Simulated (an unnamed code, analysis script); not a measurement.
Some values are withheld and marked by numbers in brackets.

```xyz
1
Lattice="2.356 0.000 0.000 0.000 2.356 0.000 0.000 0.000 14.000" Properties=species:S:1:pos:R:3 subject="Stoner picture of a free-standing square Ni monolayer, spacing 2.356 Å" method="PBE, PAW set soft_1; collinear runs at fixed total moment and in a field on the spins (and 4 further levels or steps)" program="unnamed code and analysis script 1" settings_of_one_run="cutoff 420 eV, 23×23×1 k-mesh, Fermi-Dirac occupations, smearing width 0.1 eV" notes="I·N/2 = 2.7 is over 1, so the state without spin is unstable to a uniform moment. The cell was taken as built, with atoms unrelaxed. In doubt: the program’s search for lower states was switched off, so a lower magnetic state than those reached may exist." state_of_the_free_run="ferromagnetic" net_moment_of_the_free_run="0.932 μB" energy_of_the_free_run_from_the_state_without_spin="-97.8 meV a cell" lowest_of_the_fixed_moments_tried="[1]" dm_db_between_0_and_300_t="0.0569 μB a cell per 1000 T"
Ni    0.000    0.000    7.000
```

Fill in the bracketed values.

[1] lowest of the fixed moments tried (free-standing square Ni monolayer, spacing 2.356 Å): M = 0.857 μB, -95.3 meV. Among the fixed moments, E(M) falls 95.3 meV below the state without spin and is lowest near 0.857 μB on this grid.

Measured cost of this study's runs, whether or not they are used above (unnamed code, Ni, 1 atom, cutoff 420 eV), on shared hosts:

| run | level | k-mesh | hardware | runs | wall time |
| --- | --- | --- | --- | --- | --- |
| SCF | PBE, spin-polarised | 8×8×1 | 2 threads of Arm Neoverse V2 | 1 | 1.2 s |
| SCF, from a saved state | PBE, spin-polarised | 23×23×1 | 2 threads of Arm Neoverse V2 | 1 | 3.7 s |
| SCF | PBE | 23×23×1 | 1 thread of Arm Neoverse V2 | 2 | 3.3 to 3.6 s each |
| SCF | PBE, spin-polarised | 23×23×1 | 1 thread of Arm Neoverse V2 | 11 | 7.5 to 10 s each |

Each time is that of one step. Some steps read the files of earlier runs, which need not all be listed here.

[Logs and program files are shortened in this print: banners, set-up blocks, solver, clock and traceback lines can be left out without a mark of their own.]

[Logs are printed without paths, hosts, clocks, repeated set-up lines and the standing remarks that a program may print on its own settings, such as how far it seeks lower states.]

[Hosts, paths, dates, database ids (printed as entryN), source tags and the programs' standing remarks are cut or masked in the printed files.]
